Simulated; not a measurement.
Consider the energy of one form of TiGeO3 over another. The value is E(A) − E(B), in meV per atom.

A: TiGeO3 (P4mm), 5 atoms in the cell; this is a structure built by hand that this text hasn't matched to a measured one; spin state with PBE: run without spin, k-point mesh 10×10×8 on the run's own vectors.
```yaml
crystal:
  lattice:
    - [3.75287, 0.00000, 0.00000]
    - [0.00000, 3.75287, 0.00000]
    - [0.00000, 0.00000, 4.72067]
  atoms:
    - { symbol: Ti, position: [0.50000, 0.50000, 0.48251] }
    - { symbol: Ge, position: [0.00000, 0.00000, 0.09692] }
    - { symbol: O, position: [0.50000, 0.50000, 0.84150] }
    - { symbol: O, position: [0.50000, 0.00000, 0.34253] }
    - { symbol: O, position: [0.00000, 0.50000, 0.34253] }
```

B: TiGeO3 (R-3), 10 atoms in the cell; this is a structure built by hand that this text hasn't matched to a measured one; spin state with PBE: run without spin, k-point mesh 8×8×8 on the run's own vectors.
```xyz
10
Lattice="-2.5205 4.3657 0.0000 -5.0411 0.0000 0.0000 -2.5205 1.4552 7.4946" Properties=species:S:1:pos:R:3 pbc="T T T"
Ge    -5.0411     2.9105     1.6996
Ge    -5.0411     2.9105     5.7950
O     -5.9056     4.4047     4.8199
O     -5.9028     1.4146     4.8199
O     -3.3148     2.9121     4.8199
O     -4.1765     1.4163     2.6748
O     -4.1793     4.4063     2.6748
O     -6.7674     2.9088     2.6748
Ti    -7.5616     4.3657     3.5997
Ti    -2.5205     1.4552     3.8949
```

Plane-wave PAW calculations with the program, its default PAW set, cutoff 420 eV. The structures are at rest with PBE; other levels are single points on them. Neutral cells; Fermi-Dirac smearing of at most 0.05 eV in the solids, energies taken to zero width. The lattices are those relaxed with PBE, so at other levels the solids can be strained, which adds to the spread. The PAW files were made for PBE and serve at the other functionals too. Space groups of crystals are read within 0.01 Å. No zero-point or thermal terms. Cells are local rest points, mostly with their start's symmetry. No phonons were computed, so the higher form may be unstable once its symmetry is let go.

Question: Estimate the value that PBEsol returns for this input.

Answer: 92 meV/atom for A less B, so TiGeO3 (R-3) (B) lies lower.

Question: How does the value move with the functional?

Answer: 
| Method | value (meV/atom) | less PBEsol |
|---|---|---|
| LDA | 88 | -4 |

The levels shown span 4 meV/atom, from LDA (88) to PBEsol (92).
